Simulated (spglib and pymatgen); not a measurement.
## La$_{3}$LuBeS$_{7}$: one structure

Space group P6₃ (No. 173); a = b = 10.301 Å, c = 6.189 Å, α = β = 90.00°, γ = 120.00°

| atom | site | symmetry | x | y | z |
|---|---|---|---|---|---|
| La | 6c | 1 | 0.3961 | 0.2592 | 0.2495 |
| Lu | 2a | 3.. | 0.0000 | 0.0000 | 0.0185 |
| Be | 2b | 3.. | 0.3333 | 0.6667 | 0.1607 |
| S | 6c | 1 | 0.0806 | 0.2366 | 0.2699 |
| S | 6c | 1 | 0.1161 | 0.5965 | 0.0285 |
| S | 2b | 3.. | 0.6667 | 0.3333 | 0.0091 |

List the spots of the zero-order Laue zone for the beam along [011].

one of each Friedel pair, out to 0.45 1/Å (kinematic intensities, thin crystal, no double diffraction; above 0.5 % of the strongest):

| hkl | g (1/Å) | d (Å) | I (%) |
|---|---|---|---|
| 100 | 0.112 | 8.921 | 17 |
| 1 -1 1 | 0.197 | 5.085 | 33 |
| 0 1 -1 | 0.197 | 5.085 | 33 |
| 2 -1 1 | 0.253 | 3.959 | 40 |
| 1 1 -1 | 0.253 | 3.959 | 40 |
| 300 | 0.336 | 2.974 | 0.7 |
| 3 -1 1 | 0.338 | 2.961 | 29 |
| 2 1 -1 | 0.338 | 2.961 | 57 |
| 1 -2 2 | 0.377 | 2.652 | 82 |
| 2 -2 2 | 0.393 | 2.542 | 100 |
| 0 2 -2 | 0.393 | 2.542 | 100 |
| 4 -1 1 | 0.435 | 2.297 | 7.1 |
| 3 1 -1 | 0.435 | 2.297 | 83 |
| 3 -2 2 | 0.439 | 2.280 | 42 |
| 1 2 -2 | 0.439 | 2.280 | 59 |
| 400 | 0.448 | 2.230 | 4.8 |

Structure: Materials Project mp-1190796, relaxed with DFT. Analysis: spglib and pymatgen, 0.01 Å.
